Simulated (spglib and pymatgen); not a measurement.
```cif
data_Ga4Pd4Yb4
_chemical_formula_sum 'Yb4 Ga4 Pd4'
_space_group_name_H-M_alt 'Pnma'
_space_group_IT_number 62
_space_group_name_Hall '-P 2ac 2n'
_cell_length_a 7.14411
_cell_length_b 4.30876
_cell_length_c 7.78500
_cell_angle_alpha 90.000
_cell_angle_beta 90.000
_cell_angle_gamma 90.000
loop_
_space_group_symop_operation_xyz
  'x, y, z'
  '-x, -y, -z'
  '-x+1/2, -y, z+1/2'
  'x+1/2, y, -z+1/2'
  'x+1/2, -y+1/2, -z+1/2'
  '-x+1/2, y+1/2, z+1/2'
  '-x, y+1/2, -z'
  'x, -y+1/2, z'
loop_
_atom_site_label
_atom_site_type_symbol
_atom_site_symmetry_multiplicity
_atom_site_Wyckoff_symbol
_atom_site_fract_x
_atom_site_fract_y
_atom_site_fract_z
_atom_site_occupancy
Yb1 Yb 4 c 0.01892 0.75000 0.31214 1
Ga1 Ga 4 c 0.33821 0.25000 0.42743 1
Pd1 Pd 4 c 0.21246 0.25000 0.10887 1
```

Question: Do the factor-group analysis of the Γ-point phonons.

Answer: Point group mmm, 12 atoms in the primitive cell, 36 modes. Γ = 6Ag + 3B1g + 6B2g + 3B3g + 3Au + 6B1u + 3B2u + 6B3u. Acoustic: B1u + B2u + B3u. IR active: 5B1u + 2B2u + 5B3u. Raman active: 6Ag + 3B1g + 6B2g + 3B3g. Silent: 3Au. (Labels as in phonopy's character tables, standard setting.)

Structure: Materials Project mp-1102228, relaxed with DFT. Analysis: spglib and pymatgen, 0.01 Å.
